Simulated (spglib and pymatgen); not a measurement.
# Ho2SbO2 in Imm2

```cif
data_Ho4O4Sb2
_chemical_formula_sum 'Ho4 Sb2 O4'
_space_group_name_H-M_alt 'Imm2'
_space_group_IT_number 44
_space_group_name_Hall 'I 2 -2'
_cell_length_a 3.84719
_cell_length_b 13.30137
_cell_length_c 3.83364
_cell_angle_alpha 90.000
_cell_angle_beta 90.000
_cell_angle_gamma 90.000
loop_
_space_group_symop_operation_xyz
  'x, y, z'
  '-x, -y, z'
  '-x, y, z'
  'x, -y, z'
  'x+1/2, y+1/2, z+1/2'
  '-x+1/2, -y+1/2, z+1/2'
  '-x+1/2, y+1/2, z+1/2'
  'x+1/2, -y+1/2, z+1/2'
loop_
_atom_site_label
_atom_site_type_symbol
_atom_site_symmetry_multiplicity
_atom_site_Wyckoff_symbol
_atom_site_fract_x
_atom_site_fract_y
_atom_site_fract_z
_atom_site_occupancy
Ho1 Ho 4 d 0.00000 0.33364 0.00978 1
Sb1 Sb 2 a 0.00000 0.00000 0.03433 1
O1 O 4 d 0.00000 0.24981 0.51056 1
```

**Question.** Decompose the zone-centre vibrations into irreducible representations and say which are IR or Raman active.

**Answer.** Point group mm2, 5 atoms in the primitive cell, 15 modes. Γ = 5A1 + 2A2 + 3B1 + 5B2. Acoustic: A1 + B1 + B2. IR active: 4A1 + 2B1 + 4B2. Raman active: 4A1 + 2A2 + 2B1 + 4B2. Silent: none. (Labels as in phonopy's character tables, standard setting.)…

Structure: Materials Project mp-1223926, relaxed with DFT. Analysis: spglib and pymatgen, 0.01 Å.
